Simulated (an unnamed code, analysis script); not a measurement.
## Mn2Ga2S5: magnetic anisotropy by several levels: cost of one run

unnamed code; unnamed-code DFT on spinors with self-consistent spin-orbit coupling, moments typed along an axis; PBEsol+U, PAW set soft_1; PAW set soft_1. The cell holds 9 atoms.

input.yaml reads:

```yaml
crystal:
  lattice:
    - [3.7279544901, 0.0, 0.0]
    - [-1.8639772451, 3.2285032926, 0.0]
    - [0.0, 0.0, 15.333456]
  atoms:
    - { symbol: Mn, position: [0.33333333, 0.66666667, 0.401899], spin: 4.36, spin_axis: [1.0, 0.0, 0.0] }
    - { symbol: Mn, position: [0.66666667, 0.33333333, 0.598101], spin: 4.36, spin_axis: [-1.0, 0.0, 0.0] }
    - { symbol: Ga, position: [0.33333333, 0.66666667, 0.828604] }
    - { symbol: Ga, position: [0.66666667, 0.33333333, 0.171396] }
    - { symbol: S, position: [0.0, 0.0, 0.5] }
    - { symbol: S, position: [0.33333333, 0.66666667, 0.68311] }
    - { symbol: S, position: [0.66666667, 0.33333333, 0.31689] }
    - { symbol: S, position: [0.33333333, 0.66666667, 0.105892] }
    - { symbol: S, position: [0.66666667, 0.33333333, 0.894108] }
kpoints:
  mp_grid: { grid: [6, 6, 2] }
hamiltonian:
  xc: pbesol
  hubbard:
    projectors: ortho-atomic
    sites: [{ species: Mn, l: d, u_eff: 4.0 }]
  pseudopotentials: { kind: paw_fr, paw: { folder: soft_1 }, xc_functional: pbe }
scf:
  occupations: { method: fermi_dirac, width: 0.05 }
  max_iter: 120
  convergence: { dr2_threshold: 1.0e-08 }
basis:
  ecutwfc: 420.0
magnetization:
  noncollinear: true
  spin_orbit: true
output:
  hubbard: { sites: [{ species: Mn, l: d }] }
```

On the command line:

```console
dft run input.yaml --threads 1 --pin off --max-ram 2048MiB --backend cpu --events-out ev --progress --plain --runs-dir out
```

For reference, a run of the same kind (9 atoms, 20 k-points, 104 bands, 3,639 plane waves and two-component spinors; 22 SCF cycles) took 8.2 min and 1.5 GiB on the same hardware.

What time and memory should one allow on 1 thread of Arm Neoverse V1, shared host?

A cutoff of 420 eV is a sphere of radius 10.5 Å⁻¹, so a cell of 185 Å³ holds about V·G³/6π² = 3,607 plane waves. Symmetry cuts the 6×6×2 mesh from 72 to 42 points. The run has 42 k-points, 104 bands, 3,639 plane waves and two-component spinors. Taking the work of a cycle as k-points × spins × bands × plane waves, that is 2.1 times the reference, or 17 min at the reference's 22 cycles. The run needed 21 SCF cycles, which makes it about 16 min. One copy of the wavefunctions takes 0.47 GiB at 16 bytes a coefficient, against 0.23 GiB in the reference; grids, projectors and work arrays come on top. Measured: about 16 min, with a peak of 1.8 GiB. The estimate holds within 25 %.

[Logs and program files are shortened in this print: banners, set-up blocks, solver, clock and traceback lines can be left out without a mark of their own.]

[Logs are printed without paths, hosts, clocks, repeated set-up lines and the standing remarks that a program may print on its own settings, such as how far it seeks lower states.]

[Hosts, paths, dates, database ids (printed as entryN), source tags and the programs' standing remarks are cut or masked in the printed files.]
